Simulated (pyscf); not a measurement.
`[CH3][CH2][CH3]` + `[Cl][In]([Cl])[Cl]` → `[CH3][CH]([CH3])[In]([Cl])[Cl]` + `[ClH]` (four-centre exchange; singlet surface; C–H, Cl–In broken, C–In, Cl–H formed). Optimised with ωB97X-D3(BJ)/def2-SVP in PySCF. Energies in kcal/mol from the separated reactants.

```json
[
 {"level": "ωB97X-D3(BJ)/def2-TZVP", "barrier": "40.8", "reaction energy": "+29.9"},
 {"level": "PBE/def2-TZVP", "barrier": "39.5", "reaction energy": "+28.1"},
 {"level": "r²SCAN/def2-TZVP", "barrier": "38.8", "reaction energy": "+29.3"},
 {"level": "B3LYP-D3(BJ)/def2-TZVP", "barrier": "41.5", "reaction energy": "+28.3"},
 {"level": "PBE0-D3(BJ)/def2-TZVP", "barrier": "(withheld)", "reaction energy": "+28.3"},
 {"level": "M06-2X/def2-TZVP", "barrier": "(withheld)", "reaction energy": "(withheld)"}
]
```

**Question.** What belongs in the gaps?

**Answer.** 
- PBE0-D3(BJ)/def2-TZVP, barrier: 38.5
- M06-2X/def2-TZVP, barrier: 42.1
- M06-2X/def2-TZVP, reaction energy: +31.4

The functionals in the table span 3.6 kcal/mol in this barrier, from PBE0-D3(BJ) to M06-2X. On the reactant side the descent ends in a complex, 8.0 kcal/mol under the separated species and 48.8 kcal/mol under the saddle at ωB97X-D3(BJ)/def2-TZVP. On the product side the descent ends in an adduct with a Cl–In contact (not fully relaxed), 9.3 kcal/mol under the separated species and 20.2 kcal/mol under the saddle at ωB97X-D3(BJ)/def2-TZVP. What is counted as broken (Cl–In) persists as a longer contact in the product adduct; parting that adduct is a step of its own. At the saddle there is also a short H–In contact that neither side keeps. One saddle was located; it need not be the lowest between these sides. Elements past Kr carry the def2 core potentials, without spin-orbit coupling.
